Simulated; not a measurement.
**Li on Fe(100): change of the work function**

Aim: the work function of Fe(100) at several coverages of Li (hollow site), and the dipole that each adsorbate carries.

Main program and level: unnamed code; plane-wave DFT, PBE, built-in PAW, in the first sound run; inputs show where later runs differ.

## (1) Starting point

The cell holds 5 atoms: 5 Fe. Its edges and angles: a = 2.870 Å, b = 2.870 Å, c = 23.740 Å, α = 90.0°, β = 90.0°, γ = 90.0°. Vacuum lies along c.

Structure file:

```cif
data_structure
_symmetry_space_group_name_H-M 'P 1'
_symmetry_Int_Tables_number 1
_cell_length_a 2.8700
_cell_length_b 2.8700
_cell_length_c 23.7400
_cell_angle_alpha 90.000
_cell_angle_beta 90.000
_cell_angle_gamma 90.000
_cell_volume 195.54
loop_
_atom_site_label
_atom_site_type_symbol
_atom_site_fract_x
_atom_site_fract_y
_atom_site_fract_z
_atom_site_occupancy
Fe1 Fe 0.00000 0.00000 0.37911 1
Fe2 Fe 0.50000 0.50000 0.43955 1
Fe3 Fe 0.00000 0.00000 0.50000 1
Fe4 Fe 0.50000 0.50000 0.56045 1
Fe5 Fe 0.00000 0.00000 0.62089 1
```

## (2) The clean slab

The bare slab comes first, as the zero from which every change is counted. The two lowest layers are held at bulk places and the upper ones relax. The dipole correction removes the false field that a one-sided slab makes across the periodic vacuum, so each face gets a flat vacuum level of its own.

The input, input.yaml:

```yaml
crystal:
  lattice:
    - [2.87, 0.0, 0.0]
    - [0.0, 2.87, 0.0]
    - [0.0, 0.0, 23.74]
  atoms:
    - { symbol: Fe, position: [0.0, 0.0, 0.3791069924], spin: 2.5 }
    - { symbol: Fe, position: [0.5, 0.5, 0.4395534962], spin: 2.5 }
    - { symbol: Fe, position: [0.0, 0.0, 0.5], spin: 2.5 }
    - { symbol: Fe, position: [0.5, 0.5, 0.5604465038], spin: 2.5 }
    - { symbol: Fe, position: [0.0, 0.0, 0.6208930076], spin: 2.5 }
magnetization:
  spin_polarized: true
kpoints:
  mp_grid: { grid: [10, 10, 1] }
hamiltonian:
  xc: pbe
scf:
  occupations: { method: fermi_dirac, width: 0.1 }
  convergence: { dr2_threshold: 1.0e-08 }
efield:
  axis: 3
  dipole_correction: true
  ramp_position: 0.97
  ramp_width: 0.06
relax:
  f_tol: 0.02
  max_steps: 60
  constraints: [{ sites: [0, 1] }]
output:
  write_potential: true
  write_density: true
  volumetric_format: npy
```

On the command line:

```
$ dft run input.yaml --threads 4 --pin off --max-ram 12288MiB --backend cpu --events-out ev --progress --plain --runs-dir out
```

Numbers of over 12 decimals in the logs are rounded to 6 here.

The program printed:

```text
Engine: dft, aarch64-unknown-linux-gnu
Pseudopotentials: kind: paw
Pseudopotential: Fe, paw, valence charge 16, recommended cutoff 420 eV (normal), Fe.paw
Functional definition: PBE
  parameter kappa = 0.804
  parameter beta = 0.066725
  exchange = pbe_x(kappa = kappa, mu = beta*pi^2/3)
  correlation = pbe_c(beta = beta)
Crystal: 5 atoms, lattice volume = 195.544 Å³
Basis set: ecut = 420 eV, 3827 PW (Γ), exchange–correlation on 40×40×320 points (8 copies of the dense FFT grid, shifted against one another)
Bands: 56, of which v1, the nominal top of the filled ones, is band 40 counted from 1 (39 counted from 0)
Symmetry: 8 space group operations
k-points: 21 of 100
Non-local potential: Fe, projectors of the file, l = 0: 3, l = 1: 2, l = 2: 3, l = 3: 1
PAW form: soft (Blöchl's): semilocal exchange-correlation on the pseudo side does not see the compensation charge
PAW one-centre angular grid: Fe, 590 points (default); XC on 64 Gauss nodes
Initial density: superposition of atomic densities (neutral atoms: chi_scale 0, normalization atom)
Starting moments: Σ|m| = 12.5 μB on 5 of 5 sites
Initial wavefunctions: pseudopotential atomic-orbital guess
Functional: x = pbe(κ = 0.804, μ = 0.219515), c = pbe(β = 0.066725)
SCF iter   1: F=—  HF=-22399.003503 eV  |F-HF|=—  |Δ(HF+E_count)|=         —  Δρ=4.37e-2 (↑1.80e-2 ↓4.37e-2)  dr2=1.35e1  dr2_m=1.15e0  M=12.634 μB ∫|m|=12.767 μB  β_m=1.00  ethr=3.10e-3  p=0.000 e·Å  D=1.02e-13 V/Å  ΔV_dip=-0.00 eV  dr2_dipole=4.20e-8  V_vac-E_F(+/−)=7.33/7.33 eV  ⟨swp⟩=10.5  Hψ=12217  notcnv=0  defer=27
Mixer restart at iter 1: flushing history
efield: sawtooth ramp at fractional position 0.9700 (set: `efield.ramp_position`, or a place that a band, a saddle search or an elastic batch's reference lends), width 0.0600; the density the first Hamiltonian is built on has a dipole p = 0.000 e·Å; the dipole correction subtracts the counter field D = 1.02e-13 V/Å, which shifts the + side's vacuum level by -0.00 eV against the − side's; the planar-averaged density in the ramp window peaks in size at 5.2e-7 e/Å³
preconditioner: auto → LDOS  [metal: Δε(μ)=0.007 eV  Ē_g=6.349 eV  σ=0.100 eV  W_gap=0.02  n_scr=44 (ndim 8)  ℏωp=16.8 eV  f_vac=0.612  D(μ)=7.07/eV (n_scr^D=62)]
spin=Collinear: LDOS preconditioning applied to the charge; magnetization (m = ρ↑ − ρ↓) channel mixes plain (no charge-response kernel on spin).
SCF iter   2: F=—  HF=-22397.245950 eV  |F-HF|=—  |Δ(HF+E_count)|=    1.76e0  Δρ=1.34e-2 (↑1.34e-2 ↓1.11e-2)  dr2=2.59e0  dr2_m=1.32e-1  M=12.888 μB ∫|m|=13.263 μB  β_m=0.36  ethr=3.10e-3  p=-0.000 e·Å  D=-2.88e-6 V/Å  ΔV_dip=0.00 eV  dr2_dipole=3.55e-10  V_vac-E_F(+/−)=5.73/5.73 eV  ⟨swp⟩=3.1  Hψ=4350  notcnv=0  defer=109
density mixer auto → msr1: a metal under ldos (density of states about μ 2.82 of a free-electron gas's, 44 screened modes)
SCF iter   3: F=—  HF=-22398.654337 eV  |F-HF|=—  |Δ(HF+E_count)|=    1.41e0  Δρ=6.93e-3 (↑6.93e-3 ↓4.42e-3)  dr2=2.25e-1  dr2_m=2.80e-2  M=12.936 μB ∫|m|=13.432 μB  β_m=0.46  ethr=3.10e-3  p=-0.000 e·Å  D=-2.70e-6 V/Å  ΔV_dip=0.00 eV  dr2_dipole=9.96e-11  V_vac-E_F(+/−)=4.59/4.59 eV  ⟨swp⟩=2.8  Hψ=3467  notcnv=0  defer=109
SCF iter   4: F=—  HF=-22399.651565 eV  |F-HF|=—  |Δ(HF+E_count)|=         —  Δρ=7.29e-3 (↑7.29e-3 ↓5.75e-3)  dr2=4.31e-2  dr2_m=6.48e-2  M=13.322 μB ∫|m|=13.873 μB  β_m=0.46  ethr=2.81e-4  p=-0.000 e·Å  D=-2.74e-6 V/Å  ΔV_dip=0.00 eV  dr2_dipole=8.22e-10  V_vac-E_F(+/−)=3.98/3.98 eV  ⟨swp⟩=3.2  Hψ=4234  notcnv=0  defer=104
SCF iter   5: F=—  HF=-22399.843925 eV  |F-HF|=—  |Δ(HF+E_count)|=   1.92e-1  Δρ=3.26e-3 (↑3.26e-3 ↓2.72e-3)  dr2=1.19e-2  dr2_m=1.36e-2  M=13.297 μB ∫|m|=13.869 μB  β_m=0.64  ethr=5.39e-5  p=0.000 e·Å  D=1.46e-7 V/Å  ΔV_dip=-0.00 eV  dr2_dipole=1.91e-10  V_vac-E_F(+/−)=3.79/3.79 eV  ⟨swp⟩=2.6  Hψ=4896  notcnv=0  defer=103
SCF iter   6: F=—  HF=-22399.878917 eV  |F-HF|=—  |Δ(HF+E_count)|=   3.50e-2  Δρ=2.03e-3 (↑2.03e-3 ↓1.44e-3)  dr2=5.84e-3  dr2_m=3.98e-3  M=13.344 μB ∫|m|=13.919 μB  β_m=0.73  ethr=1.49e-5  p=0.000 e·Å  D=4.48e-7 V/Å  ΔV_dip=-0.00 eV  dr2_dipole=5.44e-12  V_vac-E_F(+/−)=3.83/3.83 eV  ⟨swp⟩=2.6  Hψ=4731  notcnv=0  defer=105
SCF iter   7: F=—  HF=-22399.879975 eV  |F-HF|=—  |Δ(HF+E_count)|=   1.06e-3  Δρ=5.22e-4 (↑5.22e-4 ↓3.80e-4)  dr2=5.49e-4  dr2_m=1.84e-4  M=13.333 μB ∫|m|=13.913 μB  β_m=0.76  ethr=7.30e-6  p=0.000 e·Å  D=4.49e-7 V/Å  ΔV_dip=-0.00 eV  dr2_dipole=6.12e-15  V_vac-E_F(+/−)=3.82/3.82 eV  ⟨swp⟩=2.1  Hψ=4009  notcnv=0  defer=105
SCF iter   8: F=—  HF=-22399.880296 eV  |F-HF|=—  |Δ(HF+E_count)|=   3.21e-4  Δρ=2.47e-4 (↑2.47e-4 ↓2.37e-4)  dr2=2.20e-4  dr2_m=3.22e-5  M=13.336 μB ∫|m|=13.918 μB  β_m=0.72  ethr=6.87e-7  p=0.000 e·Å  D=2.61e-7 V/Å  ΔV_dip=-0.00 eV  dr2_dipole=1.38e-11  V_vac-E_F(+/−)=3.83/3.83 eV  ⟨swp⟩=3.4  Hψ=4943  notcnv=0  defer=106
SCF iter   9: F=—  HF=-22399.880313 eV  |F-HF|=—  |Δ(HF+E_count)|=   1.73e-5  Δρ=9.58e-5 (↑8.22e-5 ↓9.58e-5)  dr2=2.78e-5  dr2_m=8.75e-6  M=13.339 μB ∫|m|=13.921 μB  β_m=0.86  ethr=2.75e-7  p=0.000 e·Å  D=8.07e-8 V/Å  ΔV_dip=-0.00 eV  dr2_dipole=2.01e-11  V_vac-E_F(+/−)=3.83/3.83 eV  ⟨swp⟩=2.1  Hψ=3752  notcnv=0  defer=110
SCF iter  10: F=—  HF=-22399.880329 eV  |F-HF|=—  |Δ(HF+E_count)|=   1.57e-5  Δρ=6.14e-5 (↑6.14e-5 ↓2.52e-5)  dr2=1.06e-5  dr2_m=1.01e-6  M=13.340 μB ∫|m|=13.922 μB  β_m=0.75  ethr=3.47e-8  p=0.000 e·Å  D=8.89e-8 V/Å  ΔV_dip=-0.00 eV  dr2_dipole=3.10e-11  V_vac-E_F(+/−)=3.83/3.83 eV  ⟨swp⟩=2.1  Hψ=4072  notcnv=0  defer=110
SCF iter  11: F=—  HF=-22399.880327 eV  |F-HF|=—  |Δ(HF+E_count)|=   2.05e-6  Δρ=3.46e-5 (↑3.46e-5 ↓2.11e-5)  dr2=3.10e-6  dr2_m=4.92e-7  M=13.340 μB ∫|m|=13.922 μB  β_m=0.69  ethr=1.32e-8  p=-0.000 e·Å  D=-6.04e-9 V/Å  ΔV_dip=0.00 eV  dr2_dipole=6.80e-12  V_vac-E_F(+/−)=3.83/3.83 eV  ⟨swp⟩=2.4  Hψ=3920  notcnv=0  defer=110
SCF iter  12: F=—  HF=-22399.880327 eV  |F-HF|=—  |Δ(HF+E_count)|=   2.25e-7  Δρ=4.90e-6 (↑4.74e-6 ↓4.90e-6)  dr2=6.18e-8  dr2_m=2.70e-8  M=13.340 μB ∫|m|=13.922 μB  β_m=0.84  ethr=3.87e-9  p=0.000 e·Å  D=3.80e-8 V/Å  ΔV_dip=-0.00 eV  dr2_dipole=3.64e-12  V_vac-E_F(+/−)=3.84/3.84 eV  ⟨swp⟩=2.8  Hψ=3784  notcnv=0  defer=108
SCF iter  13: F=—  HF=-22399.880327 eV  |F-HF|=—  |Δ(HF+E_count)|=   9.23e-8  Δρ=1.66e-6 (↑1.66e-6 ↓1.08e-6)  dr2=9.84e-9  dr2_m=1.96e-9  M=13.340 μB ∫|m|=13.922 μB  β_m=0.87  ethr=7.72e-11  p=-0.000 e·Å  D=-4.16e-8 V/Å  ΔV_dip=0.00 eV  dr2_dipole=3.92e-12  V_vac-E_F(+/−)=3.84/3.84 eV  ⟨swp⟩=3.0  Hψ=4364  notcnv=0  defer=108
[...]
spin=Collinear: LDOS preconditioning applied to the charge; magnetization (m = ρ↑ − ρ↓) channel mixes plain (no charge-response kernel on spin).
SCF iter   2: F=—  HF=-22399.901306 eV  |F-HF|=—  |Δ(HF+E_count)|=   5.63e-3  Δρ=7.65e-4 (↑7.18e-4 ↓7.65e-4)  dr2=5.65e-3  dr2_m=1.54e-4  M=13.227 μB ∫|m|=13.785 μB  β_m=0.32  ethr=2.71e-5  p=0.001 e·Å  D=5.24e-4 V/Å  ΔV_dip=-0.01 eV  dr2_dipole=6.35e-4  V_vac-E_F(+/−)=3.82/3.83 eV  ⟨swp⟩=2.0  Hψ=3723  notcnv=0  defer=107
density mixer auto → msr1: a metal under ldos (density of states about μ 2.50 of a free-electron gas's, 44 screened modes)
SCF iter   3: F=—  HF=-22399.900967 eV  |F-HF|=—  |Δ(HF+E_count)|=   3.39e-4  Δρ=7.20e-4 (↑7.20e-4 ↓3.88e-4)  dr2=1.64e-3  dr2_m=3.29e-4  M=13.224 μB ∫|m|=13.780 μB  β_m=0.59  ethr=7.06e-6  p=0.001 e·Å  D=5.33e-4 V/Å  ΔV_dip=-0.01 eV  dr2_dipole=2.23e-4  V_vac-E_F(+/−)=3.82/3.83 eV  ⟨swp⟩=1.4  Hψ=2453  notcnv=0  defer=108
SCF iter   4: F=—  HF=-22399.901537 eV  |F-HF|=—  |Δ(HF+E_count)|=   5.70e-4  Δρ=3.39e-4 (↑3.39e-4 ↓1.78e-4)  dr2=2.35e-4  dr2_m=1.05e-4  M=13.220 μB ∫|m|=13.775 μB  β_m=0.69  ethr=2.05e-6  p=-0.000 e·Å  D=-7.02e-5 V/Å  ΔV_dip=0.00 eV  dr2_dipole=7.90e-5  V_vac-E_F(+/−)=3.83/3.83 eV  ⟨swp⟩=2.0  Hψ=3512  notcnv=0  defer=108
SCF iter   5: F=—  HF=-22399.901521 eV  |F-HF|=—  |Δ(HF+E_count)|=   1.63e-5  Δρ=1.20e-4 (↑8.78e-5 ↓1.20e-4)  dr2=3.60e-5  dr2_m=8.21e-6  M=13.220 μB ∫|m|=13.776 μB  β_m=0.72  ethr=2.94e-7  p=-0.001 e·Å  D=-6.31e-4 V/Å  ΔV_dip=0.01 eV  dr2_dipole=3.01e-7  V_vac-E_F(+/−)=3.85/3.83 eV  ⟨swp⟩=2.5  Hψ=4012  notcnv=0  defer=108
SCF iter   6: F=—  HF=-22399.901529 eV  |F-HF|=—  |Δ(HF+E_count)|=   8.22e-6  Δρ=1.37e-4 (↑1.37e-4 ↓4.35e-5)  dr2=3.25e-5  dr2_m=8.17e-6  M=13.219 μB ∫|m|=13.774 μB  β_m=0.62  ethr=4.50e-8  p=-0.001 e·Å  D=-8.22e-4 V/Å  ΔV_dip=0.02 eV  dr2_dipole=1.75e-6  V_vac-E_F(+/−)=3.85/3.83 eV  ⟨swp⟩=2.6  Hψ=4440  notcnv=0  defer=107
SCF iter   7: F=—  HF=-22399.901519 eV  |F-HF|=—  |Δ(HF+E_count)|=   1.03e-5  Δρ=2.52e-5 (↑2.52e-5 ↓1.43e-5)  dr2=9.01e-7  dr2_m=5.90e-7  M=13.220 μB ∫|m|=13.774 μB  β_m=0.75  ethr=4.06e-8  p=-0.001 e·Å  D=-9.66e-4 V/Å  ΔV_dip=0.02 eV  dr2_dipole=1.26e-7  V_vac-E_F(+/−)=3.85/3.83 eV  ⟨swp⟩=2.4  Hψ=3818  notcnv=0  defer=107
SCF iter   8: F=—  HF=-22399.901519 eV  |F-HF|=—  |Δ(HF+E_count)|=   3.88e-7  Δρ=1.53e-5 (↑1.53e-5 ↓1.23e-5)  dr2=8.67e-7  dr2_m=1.17e-7  M=13.220 μB ∫|m|=13.774 μB  β_m=0.63  ethr=1.13e-9  p=-0.001 e·Å  D=-1.03e-3 V/Å  ΔV_dip=0.02 eV  dr2_dipole=2.45e-8  V_vac-E_F(+/−)=3.86/3.83 eV  ⟨swp⟩=2.6  Hψ=4448  notcnv=0  defer=107
SCF iter   9: F=—  HF=-22399.901519 eV  |F-HF|=—  |Δ(HF+E_count)|=   8.39e-8  Δρ=4.37e-6 (↑2.92e-6 ↓4.37e-6)  dr2=6.66e-8  dr2_m=1.32e-8  M=13.220 μB ∫|m|=13.774 μB  β_m=0.62  ethr=1.08e-9  p=-0.001 e·Å  D=-1.05e-3 V/Å  ΔV_dip=0.02 eV  dr2_dipole=5.86e-9  V_vac-E_F(+/−)=3.86/3.83 eV  ⟨swp⟩=2.2  Hψ=3660  notcnv=0  defer=107
SCF iter  10: F=—  HF=-22399.901519 eV  |F-HF|=—  |Δ(HF+E_count)|=   1.78e-8  Δρ=3.84e-6 (↑3.84e-6 ↓1.51e-6)  dr2=3.14e-8  dr2_m=3.97e-9  M=13.220 μB ∫|m|=13.774 μB  β_m=0.51  ethr=8.32e-11  p=-0.001 e·Å  D=-1.05e-3 V/Å  ΔV_dip=0.02 eV  dr2_dipole=2.79e-10  V_vac-E_F(+/−)=3.86/3.83 eV  ⟨swp⟩=2.7  Hψ=4179  notcnv=0  defer=107
SCF iter  11: F=—  HF=-22399.901519 eV  |F-HF|=—  |Δ(HF+E_count)|=   7.24e-9  Δρ=7.35e-7 (↑7.35e-7 ↓6.38e-7)  dr2=1.19e-9  dr2_m=3.53e-10  M=13.220 μB ∫|m|=13.774 μB  β_m=0.50  ethr=3.93e-11  p=-0.001 e·Å  D=-1.06e-3 V/Å  ΔV_dip=0.03 eV  dr2_dipole=1.54e-12  V_vac-E_F(+/−)=3.86/3.83 eV  ⟨swp⟩=2.6  Hψ=3975  notcnv=0  defer=107
SCF iter  12: F=-22399.901519 eV  HF=-22399.901519 eV  |F-HF|=2.95e-9  |Δ(HF+E_count)|=   6.85e-9  Δρ=1.27e-6 (↑3.93e-7 ↓1.27e-6)  dr2=7.28e-9  dr2_m=5.34e-10  M=13.220 μB ∫|m|=13.774 μB  ethr=1.49e-12  p=-0.001 e·Å  D=-1.05e-3 V/Å  ΔV_dip=0.03 eV  dr2_dipole=5.16e-10  V_vac-E_F(+/−)=3.86/3.83 eV  ⟨swp⟩=5.6  Hψ=12890  notcnv=0
SCF 3 converged in 12 iterations: F = -22399.901519 eV  dr2 = 7.28e-9
relax step   3: F+E_penalty+E_count = -22399.90151905 eV  Δ(F+E_penalty+E_count) = -6.180e-3 eV  max|allowed force component| = 1.748e-2 eV/Å  Δτ_max = 0.0544 Å  (12 SCF iters, accepted)
NSCF: frozen V_eff on 21 k-points
the band table was solved once a step of the walk had ended and its energy, with any forces and stress, was formed, with the checks that follow a solve (13240 applications of the Hamiltonian). They found nothing against the state; the energy, forces and stress were not computed again (output.eigenvalues in the input reference)
WARN: The output density's exchange-correlation potential varies sharply where the density is thin. Do not read a vacuum level from v_tot or v_xc, or from such a field of the output density. On a cell that repeats whose density bears no net charge and no dipole along the vacuum's axis use v_es (v_loc + v_h of the components); under efield.dipole_correction with no amplitude use v_es + v_field, which holds any externa [...]
SCF converged after 12 iterations
Magnetization: 13.2196 μB (46.6098 up, 33.3902 down)
Absolute magnetization: 13.7748 μB (∫|ρ↑−ρ↓|, with the PAW one-centre terms)
Spin contamination: 0.2269 ħ² per cell (⟨S²⟩ above its minimum at these occupations)
Per-site moments (μB) at R_I (Å): [(2.971256, 1.025266), (2.378410, 1.021198), (2.502540, 1.021198), (2.306174, 1.004049), (2.917643, 1.004049)]
Free energy (F): -22399.901519 eV
Harris-Foulkes:  -22399.901519 eV  (|F-HF|=2.95e-9)
Internal energy: -22399.717438 eV  (E = F + TS)
E sigma→0 (E₀):  -22399.809479 eV
Entropy (-TS):   -0.184081 eV (-36.816 meV/atom)
Fermi energy:    2.830636 eV
Dipole field:    D = -0.001086 V/Å  (p = -0.001173 e·Å, saw-weighted, corrected)
Work function:   Φ+ = 3.8562 eV   Φ− = 3.8304 eV
Levels:          The Fermi level and band energies are counted from a zero that moves with the ramp; work functions are not
--- Per-component energies (eV) ---
  E_band       = -2318.881932
  E_kinetic    = 1740.074507
  E_local      = -149140.443679  (includes V_loc(G=0)·N_el)
  E_nonlocal   = 1108.494206
  E_hartree    = 73116.063341
  E_xc         = -582.133596
  E_vxc        = -749.021399  (∫ρ·V_xc dr)
  E_paw        = -6841.218724  (= ΣΔE_a)
  E_vpaw       = -1510.109344  (= ΣTr[D̂ρ^β])
  E_aug_tail   = 0.004031  (compensation charges beyond the density's cutoff)
  E_efield     = 0.000001  (sawtooth field / dipole correction)
  E_vefield    = -0.002345  (∫n·V_field dr)
  E_ewald      = 58199.442475
  E_smearing   = -0.184081  (= −TS)
  E_closure    = -0.000000  (closes the sum)
  Σ components = -22399.901519   (vs F -22399.901519, Δ=0.00e0)
--- Forces (eV/Å), atoms counted from 1 ---
  atom   1  Fe     0.00000000     0.00000000     0.44641190
  atom   2  Fe     0.00000000     0.00000000    -0.44525860
  atom   3  Fe     0.00000000     0.00000000    -0.00422690
  atom   4  Fe     0.00000000     0.00000000    -0.01439269
  atom   5  Fe     0.00000000     0.00000000     0.01747687
  max |Σ_I F_I| component: 1.06e-5 eV/Å
--- Band table (eV; the first three rows and the last of 42) ---
  k-point 0 ↑: bands = [... 36 lower, 0.7054, 0.8088, 0.9244, 1.2657, 1.4139, 1.4694, 1.4694, 1.8781, ... 12 higher]
  k-point 1 ↑: bands = [... 36 lower, 0.9404, 0.9430, 0.9953, 1.1268, 1.4384, 1.4458, 1.7296, 1.8519, ... 12 higher]
  k-point 2 ↑: bands = [... 36 lower, 1.0355, 1.0810, 1.1540, 1.3622, 1.4440, 1.4691, 1.8594, 1.8829, ... 12 higher]
  k-point 20 ↓: bands = [... 36 lower, 4.1769, 4.5081, 4.6201, 4.6580, 4.6787, 4.7452, 4.7685, 4.8144, ... 12 higher]
--- Relaxed structure (3 steps of the walk, 3 accepted, 0 SCFs on fresh bases) ---
  F+E_penalty+E_count = -22399.90151905 eV   max|allowed force component| = 1.748e-2 eV/Å
  atoms:
    - { symbol: Fe, position: [0.0, 0.0, 0.3791069924] }
    - { symbol: Fe, position: [0.5, 0.5, 0.4395534962] }
    - { symbol: Fe, position: [0, 0.0, 0.499278] }
    - { symbol: Fe, position: [0.5, 0.5, 0.559881] }
    - { symbol: Fe, position: [0, 0.0, 0.616492] }
```

Elapsed: 49 s, on 4 threads of Arm Neoverse V2, shared host; peak memory 0.72 GiB.

Relaxation path:

```tsv
step	energy less that of the first step (eV)	largest force component (eV/Å)
1	0.0000	0.4526
2	-0.0150	0.2499
3	-0.0212	0.0175
```

Forces are held to the 8 operations that the run works with; a distortion that breaks them can't arise in this run.

The atoms that moved most (Å):

```tsv
atom	dx	dy	dz	length
Fe5	0.000	0.000	-0.104	0.104
Fe3	0.000	0.000	-0.017	0.017
Fe4	0.000	0.000	-0.013	0.013
```

This step gave:

```yaml
energy_at_zero_smearing: -22399.8095 eV
total_moment: 13.22 μB
site_moments: 2.971, 2.378, 2.503, 2.306, 2.918 μB
work_function_upper_face: 3.856 eV
work_function_lower_face: 3.830 eV
dipole_along_the_normal: -0.001173 e·Å
step_between_the_vacuum_levels: 0.02578 eV
```

Running mean over 1.435 Å of the planar mean; the ramp of the sawtooth is left out. Electron's electrostatic potential energy less the Fermi level against z:

```tsv
z (Å)	electron's electrostatic potential energy less the Fermi level (eV)
3	3.83
4	3.83
5	3.83
6	3.79
7	3.41
8	-0.871
9	-9.01
10	-9.60
11	-9.71
12	-9.56
13	-9.63
14	-10.5
15	-7.06
16	1.87
17	3.68
18	3.84
19	3.85
20	3.86
```

Site moment by atom:

```tsv
atom	site moment (μB)
Fe1	2.97
Fe2	2.38
Fe3	2.50
Fe4	2.31
Fe5	2.92
```

The relaxation took 3 steps and lowered the energy by 0.021 eV; the largest force on the free atoms ends at 0.017 eV/Å.

The work function of the upper face is 3.86 eV.

(Continued in part 2 of 5.)

[Logs are printed without paths, hosts, clocks, repeated set-up lines and the standing remarks that a program may print on its own settings, such as how far it seeks lower states.]

[Hosts, paths, dates, database ids (printed as entryN), source tags and the programs' standing remarks are cut or masked in the printed files.]

[Maps of the electrostatic potential energy from the program leave out the sawtooth potential of an applied field or a dipole correction, so their vacuum need not be flat; planar profiles and work functions include it.]
